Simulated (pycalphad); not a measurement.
All values are pycalphad results on the COST 507 light-alloy database (1999) (1 atm), not direct measurements. No gas phase is included, though pure Al would boil below 2850 K. These are 1990s assessments: newer ones move some temperatures and phases. Phase fractions are per mole of atoms. Kinetics are ignored, which matters at the lower temperatures.

Question: Give the equilibrium state of Ta-0.8933Al (wt.%) at 550 K.

Answer: 
```
T = 550.00 K, P = 101325 Pa, N = 1 mol of atoms
G = -28904 J/mol, H = 1850 J/mol, S = 55.92 J/(mol K)  (SER reference)
chemical potentials (J/mol): Ta -24991, Al -93644
phase             fraction      x(Ta)      x(Al)
BCC_A2              0.7898     0.9988     0.0012
SIGMA               0.2102     0.7333     0.2667
```

Question: Give the equilibrium state of Ta-0.8933Al (wt.%) at 2850 K.

Answer: 
```
T = 2850.00 K, P = 101325 Pa, N = 1 mol of atoms
G = -227308 J/mol, H = 77338 J/mol, S = 106.89 J/(mol K)  (SER reference)
chemical potentials (J/mol): Ta -224848, Al -268005
phase             fraction      x(Ta)      x(Al)
BCC_A2              0.8531     0.9695     0.0305
LIQUID              0.1469     0.7890     0.2110
```

Database names, with the compositions (at.%) that they take in these runs: SIGMA: Ta 73 Al 27. BCC_A2 is bcc.
